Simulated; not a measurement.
Dissociation curve of NaH, singlet.

RKS-PBE = restricted PBE/aug-cc-pVDZ; UKS-PBE = unnamed code with unrestricted PBE/aug-cc-pVDZ; FCI = full CI/aug-cc-pVDZ, frozen core.

Energies relative to the lowest point of each curve near equilibrium, in kJ/mol; the last columns give the error against full CI:

```tsv
R / Å	RKS-PBE	UKS-PBE	FCI	RKS-PBE − FCI	UKS-PBE − FCI
1.42	88.2	88.2	103.1	-14.9	-14.9
1.51	51.3	51.3	62.0	-10.7	-10.7
1.61	24.6	24.6	31.6	-7.0	-7.0
1.70	10.2	10.2	14.6	-4.4	-4.4
1.76	4.4	4.4	7.4	-2.9	-2.9
1.83	0.9	0.9	2.3	-1.4	-1.4
1.89	0.0	0.0	0.3	-0.3	-0.3
1.92	0.2	0.2	0.0	0.2	0.2
1.98	1.6	1.6	0.5	1.1	1.1
2.04	4.2	4.2	2.3	1.9	1.9
2.20	15.1	15.1	11.6	3.5	3.5
2.36	29.6	29.6	25.0	4.6	4.6
2.59	53.2	53.2	47.7	5.5	5.5
2.85	80.5	80.5	74.2	6.3	6.3
3.10	105.3	104.1	98.1	7.2	6.0
3.48	138.3	130.7	128.7	9.6	2.0
3.75	157.8	144.0	145.1	12.7	-1.1
4.16	181.8	158.1	161.5	20.3	-3.4
4.61	201.4	167.6	170.5	30.9	-2.9
5.15	217.9	173.9	174.8	43.0	-0.9
5.68	228.6	175.1	176.3	52.3	-1.2
6.62	239.7	175.2	177.0	62.7	-1.8
7.65	245.8	175.2	177.1	68.7	-1.9
```

RKS-PBE is furthest from FCI at 7.65 (68.7 kJ/mol, above); its mean absolute error over the points is 16.2 kJ/mol.

UKS-PBE is furthest from FCI at 1.42 (-14.9 kJ/mol, below); its mean absolute error over the points is 3.7 kJ/mol.

The restricted form behind RKS-PBE keeps the bonding electrons paired and can't separate into open-shell fragments. The unrestricted determinant behind UKS-PBE is spin-contaminated at 3.10 to 7.65 Å (<S²> up to 1.0, against 0.00 for a pure singlet).
